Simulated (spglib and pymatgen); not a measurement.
## Ba(CuS)2: one structure

Given:

```cif
data_Ba4Cu8S8
_chemical_formula_sum 'Ba4 Cu8 S8'
_space_group_name_H-M_alt 'P 1'
_space_group_IT_number 1
_cell_length_a 9.24483
_cell_length_b 4.03983
_cell_length_c 10.38928
_cell_angle_alpha 90.000
_cell_angle_beta 90.000
_cell_angle_gamma 90.000
loop_
_space_group_symop_operation_xyz
  'x, y, z'
loop_
_atom_site_label
_atom_site_type_symbol
_atom_site_fract_x
_atom_site_fract_y
_atom_site_fract_z
_atom_site_occupancy
Ba1 Ba 0.76030 0.75000 0.17585 1
Ba2 Ba 0.23970 0.25000 0.82415 1
Ba3 Ba 0.73970 0.25000 0.67585 1
Ba4 Ba 0.26030 0.75000 0.32415 1
Cu1 Cu 0.58393 0.25000 0.95758 1
Cu2 Cu 0.41607 0.75000 0.04242 1
Cu3 Cu 0.91607 0.75000 0.45758 1
Cu4 Cu 0.08393 0.25000 0.54242 1
Cu5 Cu 0.05602 0.25000 0.11405 1
Cu6 Cu 0.94398 0.75000 0.88595 1
Cu7 Cu 0.44398 0.75000 0.61405 1
Cu8 Cu 0.55602 0.25000 0.38595 1
S1 S 0.65572 0.75000 0.45839 1
S2 S 0.34428 0.25000 0.54161 1
S3 S 0.84428 0.25000 0.95839 1
S4 S 0.15572 0.75000 0.04161 1
S5 S 0.48091 0.25000 0.16624 1
S6 S 0.51909 0.75000 0.83376 1
S7 S 0.01909 0.75000 0.66624 1
S8 S 0.98091 0.25000 0.33376 1
```

Task: Reduce this cell to its standard setting and name the space group.

Result: Orthorhombic, point group mmm, Pearson symbol oP20; the primitive cell holds 20 atoms. Sites, in one of the equivalent choices of origin:

Space group Pnma (No. 62); a = 9.2448 Å, b = 4.0398 Å, c = 10.3893 Å, α = β = γ = 90.00°

```
atom  site  symmetry       x       y       z
----  ----  --------  ------  ------  ------
Ba      4c       .m.  0.2397  0.2500  0.8241
Cu      4c       .m.  0.0839  0.2500  0.5424
Cu      4c       .m.  0.0560  0.2500  0.1140
S       4c       .m.  0.1557  0.7500  0.0416
S       4c       .m.  0.4809  0.2500  0.1662
```

Structure: Materials Project mp-5970, relaxed with DFT. (spglib and pymatgen; tolerance 0.01 Å.)
